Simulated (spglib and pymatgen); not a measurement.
This cell was written in a non-standard basis with a shifted origin.

```cif
data_Cu4I4
_chemical_formula_sum 'Cu4 I4'
_space_group_name_H-M_alt 'P 1'
_space_group_IT_number 1
_cell_length_a 10.49780
_cell_length_b 11.34468
_cell_length_c 7.42480
_cell_angle_alpha 49.120
_cell_angle_beta 160.517
_cell_angle_gamma 128.097
loop_
_space_group_symop_operation_xyz
  'x, y, z'
loop_
_atom_site_label
_atom_site_type_symbol
_atom_site_fract_x
_atom_site_fract_y
_atom_site_fract_z
_atom_site_occupancy
Cu1 Cu 0.46437 0.42705 0.67737 1
Cu2 Cu 0.46437 0.16771 0.43671 1
Cu3 Cu 0.42775 0.67441 0.90904 1
Cu4 Cu 0.42775 0.92035 0.16310 1
I1 I 0.68178 0.92370 0.15962 1
I2 I 0.71216 0.42076 0.68469 1
I3 I 0.71216 0.17400 0.43145 1
I4 I 0.68178 0.67106 0.91226 1
```

What is the symmetry of this crystal? Give space group, standard cell and sites.

Monoclinic, point group m, Pearson symbol mP8; the primitive cell holds 8 atoms. Sites, in one of the equivalent choices of origin:

Space group Pc (No. 7); a = 4.2860 Å, b = 8.5775 Å, c = 7.4248 Å, α = 90.00°, β = 125.22°, γ = 90.00°

```tsv
atom	site	symmetry	x	y	z
Cu	2a	1	0.7130	0.6230	0.2763
Cu	2a	1	0.7496	0.1297	0.2606
I	2a	1	0.9670	0.6263	0.0221
I	2a	1	0.9974	0.1234	0.0139
```

Coordinates from mp-673245 of the Materials Project (computed, not measured). By spglib and pymatgen, symprec 0.01 Å.
